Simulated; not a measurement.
# Rb3N (built on the sites of a database entry of Na3N): from the cell to its phonons, part 2 of 2

The cell of Rb3N (built on the sites of a database entry of Na3N) is at rest. What are its phonons? After the zone centre comes a 4×4×4 q mesh on a 8×8×8 k mesh.

DFT r2SCAN, scalar-relativistic, plane waves, PAW.

So far. Step 2 (Modes at Γ): Before it was imposed, the acoustic sum rule was missed by 7.0e-5 eV/Å² and the charge sum rule by 0.0029 e. Small misses are needed for a sound result but don't prove that mesh and cutoff are converged. The lowest optical mode is imaginary, 70.6i cm⁻¹, so the energy falls along it.

The structure was built from a prototype and need not be the compound's stable phase.

## 3. Phonons on a q mesh

Stability and thermal properties need the whole zone. Linear response on a 4×4×4 q mesh gives force constants as far as a supercell of that size would, and the tensors from the zone-centre run are typed in so that the long-range dipole term is interpolated apart.

input.yaml

```yaml
crystal:
  lattice:
    - [0.0, 3.806788661, 3.806788661]
    - [3.806788661, 0.0, 3.806788661]
    - [3.806788661, 3.806788661, 0.0]
  atoms:
    - { symbol: Rb, position: [0.5, 0.5, 0.5] }
    - { symbol: Rb, position: [0.75, 0.75, 0.75] }
    - { symbol: Rb, position: [0.25, 0.25, 0.25] }
    - { symbol: "N", position: [0.0, 0.0, 0.0] }
kpoints:
  mp_grid: { grid: [8, 8, 8] }
hamiltonian:
  xc: r2scan
scf:
  occupations: { method: fixed }
output:
  eigenvalues: true
phonons:
  method: dfpt
  qmesh: [4, 4, 4]
  temperatures: { t_max: 1000, t_step: 50 }
  qpath:
    path:
      - [[0.0, 0.0, 0.0], [0.5, 0.0, 0.5], [0.625, 0.25, 0.625]]
      - [[0.375, 0.375, 0.75], [0.0, 0.0, 0.0], [0.5, 0.5, 0.5], [0.5, 0.25, 0.75], [0.5, 0.0, 0.5]]
    npoints: 10
  non_analytic_term:
    high_frequency_dielectric_tensor: [[6.9855, 0.0, 0.0], [0.0, 6.9855, 0.0], [0.0, 0.0, 6.9855]]
    born_effective_charges:
      - { species: Rb, tensor: [[1.135, 0.0, 0.0], [0.0, 1.135, 0.0], [0.0, 0.0, 1.135]] }
      - { species: Rb, tensor: [[0.8025, 0.0, 0.0], [0.0, 0.8025, 0.0], [0.0, 0.0, 0.8025]] }
      - { species: Rb, tensor: [[0.8025, 0.0, 0.0], [0.0, 0.8025, 0.0], [0.0, 0.0, 0.8025]] }
      - { species: "N", tensor: [[-2.7399, 0.0, 0.0], [0.0, -2.7399, 0.0], [0.0, 0.0, -2.7399]] }
    source: "zone-centre run at this cell"
```

On the command line:

```bash
dft run input.yaml --threads 8 --pin off --max-ram 14336MiB --backend cpu --events-out ev --progress --plain --runs-dir out
```

Numbers of over 12 decimals in the logs are rounded to 6 here.

What it wrote:

```text
Warning: phonons: the dynamical matrix that this run interpolates holds no multipole term above the dipole-dipole one, and a site of this crystal is no centre of inversion, so its interpolated transverse optical and acoustic branches and sound speeds can stay off near Gamma, and the density of states and the thermodynamics with them. What a run solves at a wave vector of phonons.qpoints, Gamma apart, where the deck admits one, is free of this, and under fd what a larger phonons.supercell samples
[...]
Crystal: 4 atoms, lattice volume = 110.333 Å³
Basis set: ecut = 500 eV, 2741 PW (Γ), exchange–correlation on 320×320×320 points (512 copies of the dense FFT grid, shifted against one another)
Bands: 20, of which v1, the nominal top of the filled ones, is band 16 counted from 1 (15 counted from 0)
Symmetry: 48 space group operations
k-points: 95 of 512 (irreducible under 4 space group operations, time reversal used)
[...]
SCF iter   1: F=—  HF=-10215.642206 eV  |F-HF|=—  |Δ(HF+E_count)|=         —  Δρ=6.89e-3  dr2=9.28e-2  dr2_τ=2.07e-2  ethr=1.77e-3  ⟨swp⟩=7.0  Hψ=9747  notcnv=0  defer=46
[...]
SCF iter  10: F=-10215.680255 eV  HF=-10215.680255 eV  |F-HF|=1.82e-12  |Δ(HF+E_count)|=  2.18e-11  Δρ=2.91e-8  dr2=1.15e-12  dr2_τ=1.52e-13  ethr=1.00e-12  ⟨swp⟩=9.1  Hψ=12415  notcnv=0
SCF 1 converged in 10 iterations: F = -10215.680255 eV  dr2 = 1.15e-12
[...]
NSCF: frozen V_eff on 29 k-points
[...]
SCF converged after 10 iterations
Free energy (F): -10215.680255 eV
[...]
Internal energy: -10215.680255 eV  (E = F + TS)
E sigma→0 (E₀):  -10215.680255 eV
Fermi energy:    7.477666 eV
[...]
--- Band table (eV; the first three rows and the last of 95) ---
  k-point 0: bands = [... 12 lower, -3.9530, 7.1152, 7.1152, 7.1152, 7.9300, 9.1478, 9.1478, 12.0042]
  k-point 1: bands = [... 12 lower, -3.8974, 6.8774, 7.0826, 7.0826, 8.4560, 9.3902, 9.3902, 11.6752]
  k-point 2: bands = [... 12 lower, -3.8105, 6.7349, 7.0371, 7.0371, 9.3625, 10.0189, 10.0189, 11.0777]
  k-point 94: bands = [... 12 lower, -3.7012, 7.0279, 7.0279, 7.3072, 10.1847, 10.2569, 10.2569, 10.5421]
[...]
ASR residual: 9.406e-5 → 0.000e0 eV/Å²; symmetrization residual: 1.972e-6 eV/Å²
  ASR residual per site (eV/Å²): 7.08e-5 3.06e-5 3.06e-5 9.41e-5
[...]
--- Phonons (arbitrary-q DFPT): 8 irreducible q on the 4×4×4 mesh ---
  q = [0.0000, 0.0000, 0.0000] (star 1, of the zone-centre solve; hermiticity 2.00e-6, symmetrization 4.50e-10): -70.61 -70.61 -70.61 -0.00 -0.00 0.00 89.57 89.57 89.57 109.81 109.81 109.81
  q = [0.0000, 0.0000, 0.2500] (star 8, 3 solved perturbations on 288 of 512 k-point pairs; hermiticity 8.83e-7, symmetrization 2.06e-13): -56.12 -56.12 -10.25 -10.25 15.10 71.11 83.19 83.19 114.70 114.89 114.89 188.27
[...]
q = [0.0000, 0.2500, 0.2500] (star 6, 6 solved perturbations in 792 linear systems a pass and spin channel, the states on 164 of 512 k-point pairs; hermiticity 2.56e-6, symmetrization 2.99e-13): -73.94 -73.94 -25.19 -25.19 39.21 73.54 73.54 75.20 105.96 127.30 127.30 187.82
[...]
sum rule: each row above includes the acoustic sum rule's correction from the zone centre's row sums; it moved no ω² by more than (1.35 cm⁻¹)²
  mesh force constants: q→R imaginary residual 4.11e-18; ASR residual 9.406e-5 → 0.000e0 eV/Å²; symmetrization residual 2.220e-15 eV/Å²
  interpolated dispersion: 63 rows × 12 modes
  density of states and harmonic sums: on the 16×16×16 q-mesh, interpolated from the force constants of a 4×4×4 supercell (with the dipole–dipole term of supplied tensors)
  largest difference from the sums on the solved wave vectors: F 8.78e-2 eV, S 1.01e-4 and C_V 1.42e-5 eV/K
  zero-point energy: 0.049875 eV/cell   skipped modes (ω ≤ 0): 556, of them read as no rigid motion or as one in doubt: 553 (3.803e0 modes/cell left out, lowest -77.70 cm⁻¹)   left out of the sums: 3.17e-1 of the cell's modes: C_V's classical limit lies that fraction below 3 k_B per atom; for a crystal, a wire or a layer, F and S can be off by more, and a phonons.interpolated_qmesh denser along its periods is the remedy for the sampling
```

It took 19 min on 8 threads of Arm Neoverse V2, shared host; peak memory 11 GiB.

Numbers from this step:

- sum-rule residual before enforcement: 9.41e-5 eV/Å²
- lowest frequency on the path: -77.70 cm⁻¹
- highest frequency on the path or at a solved wavevector: 189.8 cm⁻¹
- lowest mode on the q mesh (acoustic modes at Γ apart): -77.7 cm⁻¹

Frequencies (cm⁻¹) solved at each irreducible wavevector; negative means imaginary. Frequencies by wavevector, by row:

| q in reciprocal lattice units | star | mode 1 | mode 2 | mode 3 | mode 4 | mode 10 | mode 11 | mode 12 |
| --- | --- | --- | --- | --- | --- | --- | --- | --- |
| 0 0 0 | 1 | -70.6 | -70.6 | -70.6 | 0 | 109.8 | 109.8 | 109.8 |
| 0 0 0.25 | 8 | -56.1 | -56.1 | -10.2 | -10.2 | 114.9 | 114.9 | 188.3 |
| 0 0 -0.5 | 4 | -35.4 | -35.4 | -29.2 | -29.2 | 117.2 | 122.1 | 189.2 |
| 0 0.25 0.25 | 6 | -73.9 | -73.9 | -25.2 | -25.2 | 127.3 | 127.3 | 187.8 |
| 0 0.25 -0.5 | 24 | -61.1 | -40.2 | -33.3 | 4.2 | 129.7 | 137.3 | 178.3 |
| 0 0.25 -0.25 | 12 | -42.7 | -40.8 | -14.9 | -8.4 | 121.2 | 137.1 | 177.2 |
| 0 -0.5 -0.5 | 3 | -77.7 | -77.7 | -37.1 | -37.1 | 137.7 | 137.7 | 188.5 |
| 0.25 -0.5 -0.25 | 6 | -45 | -33.4 | -28.9 | -28.9 | 131.1 | 156.2 | 156.2 |

Interpolated from a 4×4×4 q mesh, with the LO-TO term (at Γ the limit along the path; where Γ stands inside the path, tables give the limit on arrival). Phonon branches along the path, in cm⁻¹:

| point | branch 1 | branch 2 | branch 3 | branch 4 | branch 9 | branch 10 | branch 11 | branch 12 |
| --- | --- | --- | --- | --- | --- | --- | --- | --- |
| Γ | -71 | -71 | 0 | 0 | 103 | 110 | 110 | 181 |
| halfway | -74 | -74 | -25 | -25 | 106 | 127 | 127 | 188 |
| X | -78 | -78 | -37 | -37 | 106 | 138 | 138 | 188 |
| halfway | -74 | -59 | -37 | -29 | 108 | 136 | 139 | 184 |
| U | -63 | -36 | -36 | -14 | 117 | 132 | 146 | 171 |
| jump to K | -63 | -36 | -36 | -14 | 117 | 132 | 146 | 171 |
| halfway | -56 | -47 | -23 | 14 | 113 | 118 | 127 | 184 |
| Γ | -71 | -71 | 0 | 0 | 103 | 110 | 110 | 181 |
| halfway | -56 | -56 | -10 | -10 | 115 | 115 | 115 | 188 |
| L | -35 | -35 | -29 | -29 | 117 | 117 | 122 | 189 |
| halfway | -45 | -33 | -32 | -29 | 119 | 125 | 139 | 175 |
| W | -45 | -33 | -29 | -29 | 116 | 131 | 156 | 156 |
| halfway | -62 | -52 | -35 | -13 | 109 | 135 | 140 | 179 |
| X | -78 | -78 | -37 | -37 | 106 | 138 | 138 | 188 |

Tetrahedra on a 16×16×16 mesh, mean over bins of 5 cm-1. Interpolated from a 4×4×4 q mesh. Table of phonon density of states by wavenumber; read off at these points:

| wavenumber (cm⁻¹) | phonon density of states (1/cm⁻¹/cell) |
| --- | --- |
| -78 | 0.00367 |
| -72 | 0.0222 |
| -62 | 0.0395 |
| -58 | 0.0414 |
| -48 | 0.0635 |
| -42 | 0.0597 |
| -32 | 0.123 |
| -28 | 0.0812 |
| -18 | 0.0403 |
| -12 | 0.0278 |
| -2 | 0.0206 |
| 2 | 0.0166 |
| 12 | 0.00504 |
| 18 | 0.0148 |
| 22 | 0.0275 |
| 28 | 0.0393 |
| 32 | 0.0305 |
| 38 | 0.0241 |
| 48 | 0.0153 |
| 52 | 0.0164 |
| 62 | 0.0862 |
| 68 | 0.133 |
| 72 | 0.166 |
| 78 | 0.107 |
| 82 | 0.0646 |
| 92 | 1.0e-5 |
| 98 | 6.0e-5 |
| 102 | 7.1e-4 |
| 112 | 0.0749 |
| 118 | 0.119 |
| 128 | 0.0876 |
| 132 | 0.0767 |
| 142 | 0.0287 |
| 148 | 0.0181 |
| 158 | 7.0e-4 |
| 162 | 0.00987 |
| 172 | 0.0230 |
| 178 | 0.0317 |
| 188 | 0.0644 |
| 192 | 1.0e-5 |

The partial phonon density of states has structure finer than the step of the table below, so its rows give means over 10 cm⁻¹, whole bins alone (the curve runs from -87.7 to 206 cm⁻¹). Peaks (cm⁻¹: height): N -67.4: 0.0382, -50.8: 0.0403, 72.7: 0.0111, 185.2: 0.0648; Rb -32.4: 0.112, 26.6: 0.0283, 72.7: 0.149, 118.8: 0.109.

Phonopy on the run's constants, 13x13x13 mesh, Gaussian sigma 2.1 cm-1. Interpolated from a 4×4×4 q mesh. The partial phonon density of states by wavenumber; means over each step; values in 1/cm⁻¹/cell:

| wavenumber (cm⁻¹) | N | Rb |
| --- | --- | --- |
| -80 | 0.00322 | 4.3e-4 |
| -70 | 0.0287 | 0.00453 |
| -60 | 0.0302 | 0.00648 |
| -50 | 0.0382 | 0.0149 |
| -40 | 0.0246 | 0.0467 |
| -30 | 0.00859 | 0.0896 |
| -20 | 0.00791 | 0.0476 |
| -10 | 0.00479 | 0.0222 |
| 0 | 8.2e-4 | 0.00381 |
| 10 | 0.00353 | 0.0130 |
| 20 | 0.00318 | 0.0225 |
| 30 | 0.00500 | 0.0242 |
| 40 | 0.00690 | 0.0162 |
| 50 | 0.00457 | 0.0112 |
| 60 | 0.00652 | 0.0621 |
| 70 | 0.00917 | 0.131 |
| 80 | 0.00296 | 0.0845 |
| 90 | 6.9e-5 | 0.00986 |
| 100 | 4.3e-5 | 0.00403 |
| 110 | 0.00207 | 0.0581 |
| 120 | 0.00520 | 0.0960 |
| 130 | 0.00672 | 0.0734 |
| 140 | 0.00867 | 0.0316 |
| 150 | 0.00575 | 0.00769 |
| 160 | 0.00435 | 0.00255 |
| 170 | 0.0143 | 0.00491 |
| 180 | 0.0372 | 0.00698 |
| 190 | 0.0269 | 0.00352 |
| 200 | 2.1e-5 | 2.4e-6 |

Symmetry leaves 8 wavevectors to solve. The lowest mode among them, the acoustic zeros apart, lies at q = (0, -0.5, -0.5) and is imaginary, 77.7i cm⁻¹, so the energy falls along it.

## 4. Another isotope

An isotope changes the mass and not the force constants, so no new electronic calculation is needed; the shifts show which modes move this element.

The same force constants with the mass of N changed from 14.007 to 15.000 u (phonopy, no LO-TO term). Both lists are sorted by frequency; levels can cross, so a row need not hold one and the same mode. Modes under 3 cm⁻¹ are left out. Isotope shifts, by row, the first 40 of 45 rows:

| q | rank | natural mass (cm⁻¹) | changed mass (cm⁻¹) |
| --- | --- | --- | --- |
| 0 0 0 | 1 | -70.61 | -68.51 |
| 0 0 0 | 2 | -70.61 | -68.51 |
| 0 0 0 | 3 | -70.61 | -68.51 |
| 0 0 0 | 7 | 89.57 | 89.57 |
| 0 0 0 | 8 | 89.57 | 89.57 |
| 0 0 0 | 9 | 89.57 | 89.57 |
| 0 0 0 | 10 | 109.8 | 109.6 |
| 0 0 0 | 11 | 109.8 | 109.6 |
| 0 0 0 | 12 | 109.8 | 109.6 |
| 0 0 0.25 | 1 | -56.12 | -54.56 |
| 0 0 0.25 | 2 | -56.12 | -54.56 |
| 0 0 0.25 | 3 | -10.25 | -10.2 |
| 0 0 0.25 | 4 | -10.25 | -10.2 |
| 0 0 0.25 | 5 | 15.1 | 15.07 |
| 0 0 0.25 | 6 | 71.11 | 71.04 |
| 0 0 0.25 | 7 | 83.19 | 83.18 |
| 0 0 0.25 | 8 | 83.19 | 83.18 |
| 0 0 0.25 | 9 | 114.7 | 114.7 |
| 0 0 0.25 | 10 | 114.9 | 114.8 |
| 0 0 0.25 | 11 | 114.9 | 114.8 |
| 0 0 0.25 | 12 | 188.3 | 182.5 |
| 0 0 -0.5 | 1 | -35.41 | -34.28 |
| 0 0 -0.5 | 2 | -35.41 | -34.28 |
| 0 0 -0.5 | 3 | -29.18 | -29.18 |
| 0 0 -0.5 | 4 | -29.18 | -29.18 |
| 0 0 -0.5 | 5 | 25.15 | 25.15 |
| 0 0 -0.5 | 6 | 55.96 | 55.74 |
| 0 0 -0.5 | 7 | 82.6 | 82.44 |
| 0 0 -0.5 | 8 | 82.6 | 82.44 |
| 0 0 -0.5 | 9 | 117.2 | 117.2 |
| 0 0 -0.5 | 10 | 117.2 | 117.2 |
| 0 0 -0.5 | 11 | 122.1 | 122.1 |
| 0 0 -0.5 | 12 | 189.2 | 183.6 |
| 0 0.25 0.25 | 1 | -73.94 | -71.74 |
| 0 0.25 0.25 | 2 | -73.94 | -71.74 |
| 0 0.25 0.25 | 3 | -25.19 | -25.16 |
| 0 0.25 0.25 | 4 | -25.19 | -25.16 |
| 0 0.25 0.25 | 5 | 39.21 | 39.09 |
| 0 0.25 0.25 | 6 | 73.54 | 73.54 |
| 0 0.25 0.25 | 7 | 73.54 | 73.54 |

A mode of this element alone would shift by -3.37 %. The highest zone-centre frequency without the field goes from 109.8 to 109.6 cm⁻¹ (-0.2 %).

## 5. Outcome

| Quantity | Value |
| --- | --- |
| space group (within 0.01 Å) | Fm-3m |
| volume per atom | 27.6 Å³ |
| gap on the k-mesh | 0.452 eV |
| highest optical mode at the zone centre (no LO-TO term) | 110 cm⁻¹ |
| top of the zone-centre spectrum with the field | 181 cm⁻¹ |
| lowest optical zone-centre mode | -70.6 cm⁻¹ |
| mean high-frequency dielectric constant | 6.99 |
| largest Born charge (third of the trace) | -2.74 e |
| lowest mode on the q mesh (acoustic modes at Γ apart) | -77.7 cm⁻¹ |
| highest frequency on the path or at a solved wavevector | 190 cm⁻¹ |
| imaginary modes on the 4×4×4 q mesh | yes |

What this shows: Modes are clearly imaginary (beyond 10i cm⁻¹) at 8 of the 8 irreducible wavevectors, most at q = (0, -0.5, -0.5) (77.7i cm⁻¹), so this structure is not a minimum of the energy. Without the field, the optical modes at Γ span -71 to 110 cm⁻¹ (negative means imaginary). The highest mode in this list at Γ, 109.8 cm⁻¹, is mostly motion of Rb (93 % of the kinetic energy). With the macroscopic field of the longitudinal modes the top of the zone-centre spectrum lies at 181 cm⁻¹, against 110 cm⁻¹ without it. Among the real modes, the strongest infrared line is at 110 cm⁻¹. With the field response the log warns that the k mesh is coarse for the force constants too, so the frequencies may not be converged. The program warns that the interpolation holds no quadrupole term, so branches close to Γ can be off in this crystal. The starting cell was built on a prototype and not taken from a measurement, so the phase need not exist. These are harmonic frequencies at zero temperature: anharmonic shifts, linewidths and thermal expansion are left out.

[Logs are printed without paths, hosts, clocks, repeated set-up lines and the standing remarks that a program may print on its own settings, such as how far it seeks lower states.]

[Hosts, paths, dates, database ids (printed as entryN), source tags and the programs' standing remarks are cut or masked in the printed files.]
